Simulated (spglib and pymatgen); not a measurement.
Space group Pm-3m (No. 221); a = b = c = 3.371 Å, α = β = γ = 90.00°

```
atom  site  symmetry       x       y       z
----  ----  --------  ------  ------  ------
Be      3c    4/mm.m  0.0000  0.5000  0.5000
Tc      1a      m-3m  0.0000  0.0000  0.0000
```

Generate every atomic position in the conventional cell.

4 atoms, in fractional coordinates:

```tsv
atom	x	y	z
Be	0.0000	0.5000	0.5000
Be	0.5000	0.0000	0.5000
Be	0.5000	0.5000	0.0000
Tc	0.0000	0.0000	0.0000
```

Coordinates from mp-977552 of the Materials Project (computed, not measured). (spglib and pymatgen; tolerance 0.01 Å.)
